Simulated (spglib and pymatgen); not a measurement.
## BaSbPt: a form to analyse

```yaml
crystal:
  lattice:
    - [4.56800, 0.00000, 0.00000]
    - [-2.28400, 3.95600, 0.00000]
    - [0.00000, 0.00000, 4.98641]
  atoms:
    - { symbol: Ba, position: [0.00000, 0.00000, 0.00000] }
    - { symbol: Sb, position: [0.66667, 0.33333, 0.50000] }
    - { symbol: Pt, position: [0.33333, 0.66667, 0.50000] }
```

### Question
Give the reciprocal lattice vectors (with 2π) and the volume of the Brillouin zone.

### Answer
rows in 1/Å:
```
1.3755  0.7941  0.0000
0.0000  1.5883  0.0000
0.0000  0.0000  1.2601
```

Zone volume 2.753 Å⁻³.

### Question
Reduce the Γ-centred 11×11×9 Monkhorst–Pack mesh by symmetry and time reversal: how many points are left?

### Answer
80 of 1089.

Structure: Materials Project mp-8606, relaxed with DFT. (spglib and pymatgen; tolerance 0.01 Å.)
